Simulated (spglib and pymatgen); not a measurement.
Space group P6₃/mmc (No. 194); a = b = 4.018 Å, c = 5.890 Å, α = β = 90.00°, γ = 120.00°

```
atom  site  symmetry       x       y       z
----  ----  --------  ------  ------  ------
Cr      2a      -3m.  0.0000  0.0000  0.0000
Sb      2d      -6m2  0.6667  0.3333  0.2500
```

Q: Describe the stacking of atomic layers parallel to (001) and the surface mesh of an ideal cut.

A: Surface mesh 4.018 Å × 4.018 Å, angle 120.0°, area 13.98 Å². The stacking repeats (up to a lateral shift) every 5.890 Å. Layers (atoms within 0.1 Å grouped), per mesh:

```json
[
 {"layer": "1", "height (Å)": "0.00", "atoms": "Sb", "gap to next (Å)": "1.47"},
 {"layer": "2", "height (Å)": "1.47", "atoms": "Cr", "gap to next (Å)": "1.47"},
 {"layer": "3", "height (Å)": "2.95", "atoms": "Sb", "gap to next (Å)": "1.47"},
 {"layer": "4", "height (Å)": "4.42", "atoms": "Cr", "gap to next (Å)": "1.47"}
]
```

Structure: Materials Project mp-1641, relaxed with DFT. Worked out with spglib and pymatgen to 0.01 Å.
